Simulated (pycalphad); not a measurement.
CALPHAD calculation (pycalphad, COST 507 light-alloy database (1999)), 1 atm. These are 1990s assessments: newer ones move some temperatures and phases. Phase fractions are per mole of atoms.

Problem. Give the equilibrium state of Cr-0.87Zn (at.%) at 975 K.

Solution. 
```
T = 975.00 K, P = 101325 Pa, N = 1 mol of atoms
G = -35489 J/mol, H = 18681 J/mol, S = 55.56 J/(mol K)  (SER reference)
chemical potentials (J/mol): Cr -35303, Zn -56766
phase             fraction      x(Cr)      x(Zn)
BCC_A2              0.9912     1.0000   4.25e-05
LIQUID              0.0088     0.0184     0.9816
```

Problem. Give the equilibrium state of Cr-0.87Zn (at.%) at 725 K.

Solution. bcc, fraction 0.991, with <0.01 Zn at.%; CRZN13, fraction 0.009, with 92.9 Zn at.%.

Database names, with the compositions (at.%) that they take in these runs: CRZN13: Zn 93 Cr 7. BCC_A2 is bcc.
